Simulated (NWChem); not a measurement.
System: C3H4F2Si; SMILES FC1(F)[SiH2]C=C1

```xyz
10

F     -0.1813    -1.4565     1.0990
C     -0.0054    -0.6522     0.0000
F     -0.1813    -1.4565    -1.0990
C      1.3280     0.0641     0.0000
C      1.0423     1.3830     0.0000
Si    -0.8147     1.1129     0.0000
H      2.2981    -0.4360     0.0000
H      1.7646     2.1929     0.0000
H     -1.5758     1.5162    -1.2137
H     -1.5758     1.5162     1.2137
```
Atoms are numbered in this order, from 1.

Computed with NWChem. Structure relaxed at the B3LYP/6-31G* (spherical d) level. Level: B3LYP/def2-SVP with SMD (1 M gas to 1 M solution), gas-phase geometry. Reactions with the solvent are ignored.

### Question
Predict the results for solvent chloroform. Quantities: solvation free energy (kcal/mol); cavity-dispersion-structure term (kcal/mol); dipole in solution (D).

### Answer
| Property | Result |
|---|---|
| solvation free energy (kcal/mol) | -2.7 |
| cavity-dispersion-structure term (kcal/mol) | -0.1 |
| dipole in solution (D) | 2.80 |
